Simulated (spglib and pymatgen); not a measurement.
## CsAuCl$_{3}$ in I4/mmm

Space group I4/mmm (No. 139); a = b = 7.465 Å, c = 10.979 Å, α = β = γ = 90.00°

| atom | site | symmetry | x | y | z |
|---|---|---|---|---|---|
| Cs | 4d | -4m2 | 0.0000 | 0.5000 | 0.2500 |
| Au | 2b | 4/mmm | 0.0000 | 0.0000 | 0.5000 |
| Au | 2a | 4/mmm | 0.0000 | 0.0000 | 0.0000 |
| Cl | 4e | 4mm | 0.0000 | 0.0000 | 0.2901 |
| Cl | 8h | m.2m | 0.2214 | 0.2214 | 0.0000 |

**Question.** List all atoms of the conventional cell.

**Answer.** 20 atoms, in fractional coordinates:

| atom | x | y | z |
|---|---|---|---|
| Cs | 0.0000 | 0.5000 | 0.2500 |
| Cs | 0.0000 | 0.5000 | 0.7500 |
| Cs | 0.5000 | 0.0000 | 0.2500 |
| Cs | 0.5000 | 0.0000 | 0.7500 |
| Au | 0.0000 | 0.0000 | 0.5000 |
| Au | 0.5000 | 0.5000 | 0.0000 |
| Au | 0.0000 | 0.0000 | 0.0000 |
| Au | 0.5000 | 0.5000 | 0.5000 |
| Cl | 0.0000 | 0.0000 | 0.2901 |
| Cl | 0.0000 | 0.0000 | 0.7099 |
| Cl | 0.5000 | 0.5000 | 0.2099 |
| Cl | 0.5000 | 0.5000 | 0.7901 |
| Cl | 0.2214 | 0.2214 | 0.0000 |
| Cl | 0.2214 | 0.7786 | 0.0000 |
| Cl | 0.2786 | 0.2786 | 0.5000 |
| Cl | 0.2786 | 0.7214 | 0.5000 |
| Cl | 0.7214 | 0.2786 | 0.5000 |
| Cl | 0.7214 | 0.7214 | 0.5000 |
| Cl | 0.7786 | 0.2214 | 0.0000 |
| Cl | 0.7786 | 0.7786 | 0.0000 |

Coordinates from mp-23484 of the Materials Project (computed, not measured). Analysis: spglib and pymatgen, 0.01 Å.
